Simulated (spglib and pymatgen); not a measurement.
Simulated powder pattern, Co Kα, λ = 1.79026 Å (kinematic, ideal powder, no thermal factors, no anomalous dispersion; the 14 strongest lines at most, above 1 %, up to 2θ = 90°):

| 2θ (°) | I/Imax (%) |
|---|---|
| 35.47 | 20 |
| 42.87 | 48 |
| 43.21 | 100 |
| 43.42 | 30 |
| 44.62 | 20 |
| 48.15 | 16 |
| 48.96 | 81 |
| 48.97 | 15 |
| 49.87 | 38 |
| 67.49 | 15 |
| 67.82 | 15 |
| 87.13 | 17 |
| 87.82 | 15 |
| 88.97 | 16 |

To which candidate does the pattern belong?
(A) Tb4Ga12Pd, Im-3m (No. 229), a = b = c = 8.5793 Å, α = β = γ = 90.00°
(B) Tb(P3Ru)4, Im-3 (No. 204), a = b = c = 8.0823 Å, α = β = γ = 90.00°
(C) Tb2(Ga3Ru)3, Cmcm (No. 63), a = 12.7391 Å, b = 7.5275 Å, c = 9.6791 Å, α = β = γ = 90.00°
(D) Tb2Si5Ru3, Ibam (No. 72), a = 9.6090 Å, b = 12.1031 Å, c = 5.5961 Å, α = β = γ = 90.00°

C, Tb2(Ga3Ru)3, Cmcm (No. 63), a = 12.7391 Å, b = 7.5275 Å, c = 9.6791 Å, α = β = γ = 90.00°

Other candidates: Tb4Ga12Pd, DFT-relaxed, Materials Project mp-571331; Tb2Si5Ru3, DFT-relaxed, Materials Project mp-16478; Tb(P3Ru)4, DFT-relaxed, Materials Project mp-13245.

Structure: Materials Project mp-1208714, relaxed with DFT. (spglib and pymatgen; tolerance 0.01 Å.)
